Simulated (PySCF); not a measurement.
Gas-phase reaction: 3 SnH₂Cl₂ = SnCl₄ + 4 H + 2 SnHCl

Energies from PySCF (xtb for GFN2), thermal terms from the rigid-rotor harmonic-oscillator model, ideal gas at 1 bar. † marks an energy on the PBE0/def2-TZVP geometry and frequencies; other levels use their own. CCSD(T) freezes the core. Open shells (unrestricted): H (multiplicity 2); the rest are closed-shell singlets. GFN2 has no spin-polarisation term. B3LYP is the form with VWN-RPA correlation. Sn: scalar-relativistic def2 core potential, no spin-orbit coupling. SnH₂Cl₂, SnHCl: computed as isolated molecules; such fragments, hydroxides, amides, oligomers or adducts are transient or little studied in the gas. CCSD(T) isn't extrapolated to the basis-set limit; its ΔH°(298 K) is 923.1 kJ in def2-SVP and 963.8 kJ in def2-TZVPP. The harmonic model lacks anharmonicity and excited electronic states, which grow with temperature; levels with a mode under 35 cm⁻¹ are left out. Soft modes under 120 cm⁻¹ make the harmonic entropy rough for SnH₂Cl₂, SnCl₄.

ΔH° and ΔS° at 298 K: B3LYP/def2-TZVP† 924 kJ, 431 J/K; BLYP/def2-TZVP† 879 kJ, 431 J/K; CCSD(T)/def2-TZVPP† 964 kJ, 431 J/K; GFN2-xTB 843 kJ, 431 J/K.

### Question
With the heat capacities included, give log10 K (1 bar) at 600, 1000, 1800, 2000, 2500 K from B3LYP/def2-TZVP†, BLYP/def2-TZVP†, CCSD(T)/def2-TZVPP†, GFN2-xTB.

### Answer
| T (K) | B3LYP/def2-TZVP† | BLYP/def2-TZVP† | CCSD(T)/def2-TZVPP† | GFN2-xTB |
|---|---|---|---|---|
| 600 | -57.5 | -53.6 | -61.0 | -50.6 |
| 1000 | -24.9 | -22.6 | -27.0 | -20.9 |
| 1800 | -3.1 | -1.8 | -4.2 | -1.1 |
| 2000 | -0.4 | 0.8 | -1.4 | 1.4 |
| 2500 | 4.5 | 5.5 | 3.7 | 5.8 |
